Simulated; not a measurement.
# 1T-ZnBrI bilayer (like faces together) in a perpendicular field, part 4 of 4

Wanted: the out-of-plane response of the 1T-ZnBrI bilayer (like faces together). A positive field points along +c.

Plane-wave DFT, r2SCAN-D4, built-in PAW.

So far. Step 10 (Field on, atoms free, field -0.1 V/Å): The dipole is -0.0759 e·Å, and the gap on the mesh 2.430 eV. Step 11 (Response, atoms relaxed): The induced dipole is that of a conductor 10.38 Å thick.

## (12) Varying the input

This step: plane-wave DFT, r2SCAN-D4, built-in PAW.

An input spoilt on purpose, to show how the run answers: it repeats the earlier run at 0.1 V/Å with scf.max_iter to 1.

Contents of input.yaml:

```yaml
crystal:
  lattice:
    - [3.9122342188, 0.0, 0.0]
    - [-1.9561171094, 3.388094219, 0.0]
    - [0.0, 0.0, 27.4340797263]
  atoms:
    - { symbol: I, position: [0.6666666667, 0.3333333333, 0.3280591181] }
    - { symbol: Zn, position: [0.0, 0.0, 0.3883163462] }
    - { symbol: Br, position: [0.3333333333, 0.6666666667, 0.4402633081] }
    - { symbol: I, position: [0.0, 0.0, 0.6719408819] }
    - { symbol: Zn, position: [0.3333333333, 0.6666666667, 0.6116865815] }
    - { symbol: Br, position: [0.6666666667, 0.3333333333, 0.5597373119] }
kpoints:
  mp_grid: { grid: [18, 18, 1] }
  band_path:
    path: [[0, 0, 0], [0.5, 0, 0], [0.33333333, 0.33333333, 0], [0, 0, 0]]
    npoints: 16
hamiltonian:
  xc: r2scan
  dispersion: d4
scf:
  occupations: { method: fermi_dirac, width: 0.02585 }
  convergence: { dr2_threshold: 1.0e-10 }
  max_iter: 1
efield:
  axis: 3
  dipole_correction: true
  ramp_position: 0.9668
  ramp_width: 0.0663
  amplitude: 0.1
output:
  write_potential: true
  write_density: true
  volumetric_format: npy
```

Started as:

```
$ dft run input.yaml --threads 4 --pin off --max-ram 12288MiB --backend cpu --events-out ev --progress --plain --runs-dir out
```

Numbers of over 12 decimals in the logs are rounded to 6 here.

What it wrote:

```text
Engine: dft, x86_64-unknown-linux-gnu
Pseudopotentials: kind: paw
Pseudopotential: I, paw, valence charge 17, recommended cutoff 500 eV (meta_gga), I.paw
Pseudopotential: Zn, paw, valence charge 12, recommended cutoff 500 eV (meta_gga), Zn.paw
Pseudopotential: Br, paw, valence charge 7, recommended cutoff 500 eV (meta_gga), Br.paw
Functional definition: r2SCAN
  parameter k0 = 0.174
  parameter k1 = 0.065
  parameter a1 = 4.9479
  exchange = r2scan_x(k0 = k0, k1 = k1, a1 = a1)
  correlation = r2scan_c
Crystal: 6 atoms, lattice volume = 363.639 Å³
Basis set: ecut = 500 eV, 9203 PW (Γ), exchange–correlation on 120×120×864 points (64 copies of the dense FFT grid, shifted against one another)
Bands: 44, of which v1, the nominal top of the filled ones, is band 36 counted from 1 (35 counted from 0)
Symmetry: 6 space group operations
Space group: P3m1 (ITA 156), of the structure as read, at distance tolerance 7.1e-5 Å
k-points: 37 of 324 (time reversal used)
Non-local potential: I, projectors of the file, l = 0: 2, l = 1: 2, l = 2: 2, l = 3: 2
Non-local potential: Zn, projectors of the file, l = 0: 2, l = 1: 2, l = 2: 3, l = 3: 1
Non-local potential: Br, projectors of the file, l = 0: 2, l = 1: 2, l = 2: 2
PAW form: soft (Blöchl's): semilocal exchange-correlation on the pseudo side does not see the compensation charge
PAW frozen core: I, regenerated for the run's functional (the file was generated under x = pbe(κ = 0.804, μ = 0.219515), c = pbe(β = 0.066725))
PAW frozen core: Zn, regenerated for the run's functional (the file was generated under x = pbe(κ = 0.804, μ = 0.219515), c = pbe(β = 0.066725))
PAW frozen core: Br, regenerated for the run's functional (the file was generated under x = pbe(κ = 0.804, μ = 0.219515), c = pbe(β = 0.066725))
PAW one-centre angular grid: I, 590 points (default); XC on 160 Gauss nodes
PAW one-centre angular grid: Zn, 590 points (default); XC on 261 of its mesh's 2673 points in the sphere
PAW one-centre angular grid: Br, 302 points (default); XC on 160 Gauss nodes
Initial density: superposition of atomic densities (neutral atoms: chi_scale 0, normalization atom), corrected by the library's trained network
Initial wavefunctions: pseudopotential atomic-orbital guess
Functional: x = r2scan, c = r2scan; τ floored in thin density (d = 2e-4 eV/Å³)
SCF iter   1: F=—  HF=-27298.112778 eV  |F-HF|=—  |Δ(HF+E_count)|=         —  Δρ=6.96e-3  dr2=1.40e-1  dr2_τ=8.89e-3  ethr=1.77e-3  p=-0.002 e·Å  D=-9.80e-4 V/Å  ΔV_dip=0.03 eV  dr2_dipole=3.05e-2  V_vac-E_F(+/−)=6.16/3.64 eV  ⟨swp⟩=9.5  Hψ=22060  notcnv=0
efield: sawtooth ramp at fractional position 0.9668 (set: `efield.ramp_position`, or a place that a band, a saddle search or an elastic batch's reference lends), width 0.0663; the density the first Hamiltonian is built on has a dipole p = -0.002 e·Å; the dipole correction subtracts the counter field D = -9.80e-4 V/Å, which shifts the + side's vacuum level by +0.03 eV against the − side's; the planar-averaged density in the ramp window peaks in size at 1.4e-5 e/Å³
preconditioner: auto → Resta (q_TF=auto, 2.083 Å⁻¹)  ε∞=2.5  [insulator: Δε(μ)=1.746 eV  Ē_g=11.613 eV  σ=0.026 eV  W_gap=1.00  n_scr=72 (ndim 8)  ℏωp=14.0 eV  f_vac=0.531  D(μ)=0.00/eV (n_scr^D=0)  ε∞_Penn≈2.5  vacuum switching on, ρ_ref=9.8e-3 e/Å³]
Error: did not converge after 1 iterations: dr2 = 1.40e-1 (threshold 1.00e-10), under the density mixer `msr1`, which `scf.mixing.algorithm: auto` chose by the deck's other keys (type `scf.mixing.algorithm: msr1` to keep it); raise `scf.max_iter`, which need not help a stalled SCF, or adjust the mixing (`scf.mixing`) or, under a smearing, its width (`scf.occupations.width`, in either direction: another width is another result); this SCF holds its density and magnetisation to the symmetry operations that it keeps, and cannot end on a state that breaks one of them: if the state sought breaks one, re-run with `crystal.symmetry.detect: [rest of the remark cut]
```

Elapsed: 16 s, on 4 threads of Intel Xeon Platinum 8375C at 2.90GHz (Ice Lake), shared host; peak memory 1.6 GiB.

The run stopped without converging, so none of its numbers is a property of the system.

The program's message: “Error: did not converge after 1 iterations: dr2 = 1.40e-1 (threshold 1.00e-10), under the density mixer `msr1`, which `scf.mixing.algorithm: auto` chose by the deck's other keys (type `scf.mixing.algo …”

The fault put into the input: too few SCF iterations.

## (13) The same run with other settings

Another changed input: it repeats the earlier run at 0.1 V/Å with scf.mixing.preconditioner to ldos and basis.ecutwfc to 25.7 Ry.

input.yaml: that of step 12 with these lines changed.

```diff
@@ -23,3 +23,3 @@
   convergence: { dr2_threshold: 1.0e-10 }
-  max_iter: 1
+  mixing: { preconditioner: ldos }
 efield:
@@ -34 +34,3 @@
   volumetric_format: npy
+basis:
+  ecutwfc: "25.7 Ry"
```

What it wrote:

```text
Warning: basis.ecutwfc = 349.666313 eV is below the records' recommended 500 eV, and the density's cutoff is lower with it unless basis.ecutrho_ratio is high enough to keep the records' density cutoff: compare with a run at a higher cutoff
[...]
Crystal: 6 atoms, lattice volume = 363.639 Å³
Basis set: ecut = 349.666313 eV, 5321 PW (Γ), exchange–correlation on 96×96×720 points (64 copies of the dense FFT grid, shifted against one another)
Bands: 44, of which v1, the nominal top of the filled ones, is band 36 counted from 1 (35 counted from 0)
Symmetry: 6 space group operations
[...]
k-points: 37 of 324 (time reversal used)
[...]
SCF iter   1: F=—  HF=-27298.069083 eV  |F-HF|=—  |Δ(HF+E_count)|=         —  Δρ=6.92e-3  dr2=1.48e-1  dr2_τ=9.16e-3  ethr=1.77e-3  p=-0.002 e·Å  D=-9.80e-4 V/Å  ΔV_dip=0.03 eV  dr2_dipole=2.98e-2  V_vac-E_F(+/−)=6.16/3.64 eV  ⟨swp⟩=13.7  Hψ=9877  notcnv=0  defer=12
[...]
SCF iter  14: F=-27298.063072 eV  HF=-27298.063072 eV  |F-HF|=8.73e-11  |Δ(HF+E_count)|=  2.33e-10  Δρ=3.33e-8  dr2=1.50e-11  dr2_τ=1.73e-13  ethr=1.00e-12  p=0.071 e·Å  D=3.54e-2 V/Å  ΔV_dip=-0.97 eV  dr2_dipole=5.89e-12  V_vac-E_F(+/−)=5.58/4.05 eV  ⟨swp⟩=3.8  Hψ=4437  notcnv=0
SCF 1 converged in 14 iterations: F = -27298.063072 eV  dr2 = 1.50e-11
[...]
SCF converged after 14 iterations
[...]
Free energy (F): -27298.063072 eV
[...]
Internal energy: -27298.063072 eV  (E = F + TS)
E sigma→0 (E₀):  -27298.063072 eV
Fermi energy:    0.464816 eV
Dipole field:    D = 0.035431 V/Å  (p = 0.071202 e·Å, saw-weighted, corrected)
Work function:   not extracted (applied field tilts the vacuum); planar V_es + V_field profile in the machine report
[...]
--- Band table (eV; the first three rows and the last of 37) ---
  k-point 0: bands = [... 32 lower, -0.9525, -0.9525, -0.7354, -0.7354, 2.1814, 2.7056, 4.3752, 4.5915, ... 4 higher]
  k-point 1: bands = [... 32 lower, -1.1211, -0.9768, -0.9054, -0.7604, 2.3061, 2.7853, 4.5278, 4.7430, ... 4 higher]
  k-point 2: bands = [... 32 lower, -1.5366, -1.3275, -1.0441, -0.8295, 2.5885, 2.9491, 4.7901, 4.9869, ... 4 higher]
  k-point 36: bands = [... 32 lower, -2.3437, -2.2484, -1.8999, -1.7687, 2.4942, 2.6974, 5.6726, 5.8169, ... 4 higher]
```

Elapsed: 41 s, on 4 threads; peak memory 1.2 GiB; 2.6 min of CPU time.

```
                               quantity  this run  earlier run  difference
          dipole along the normal (e·Å)   0.07120      0.07119      7.7e-6
                gap along the path (eV)     2.394        2.396     -0.0016
smallest direct gap along the path (eV)     2.917        2.918     -0.0011
                 gap on the k-mesh (eV)     2.394        2.396     -0.0016
```

Nothing in the table moves by 0.01 in its unit (for the dipole 0.5 % and 5e-5 e·Å).

The change did no harm here.

## (14) Summary of results

```yaml
gap_without_field: 2.54 eV
ionisation_energy_upper_face: 6.15 eV
electron_affinity_upper_face: 3.61 eV
equivalent_conductor_thickness_atoms_held: 9.70 Å
equivalent_conductor_thickness_atoms_relaxed: 10.4 Å
```

What this shows: The induced dipole equals that of a perfect conductor 9.70 Å thick, while the outer atoms lie 9.43 Å apart; an out-of-plane ε follows only once a thickness t is chosen, by 1 − 1/ε = 9.70 Å / t. The gap goes from 2.54 eV to 1.60 eV at 0.5 V/Å. In a field the lowest empty level of a wide-gap layer can be a state in the vacuum, whose place depends on the cell. Letting the atoms follow the field adds 0.68 Å to the equivalent conductor thickness: the ionic part of the response. With the field reversed the gap is 1.98 eV at -0.3 V/Å. Semilocal functionals give gaps that are too small, and excitons are not included. Spin-orbit coupling is left out, which matters for the bands of elements this heavy.

[Logs are printed without paths, hosts, clocks, repeated set-up lines and the standing remarks that a program may print on its own settings, such as how far it seeks lower states.]

[Hosts, paths, dates, database ids (printed as entryN), source tags and the programs' standing remarks are cut or masked in the printed files.]

[Maps of the electrostatic potential energy from the program leave out the sawtooth potential of an applied field or a dipole correction, so their vacuum need not be flat; planar profiles and work functions include it.]
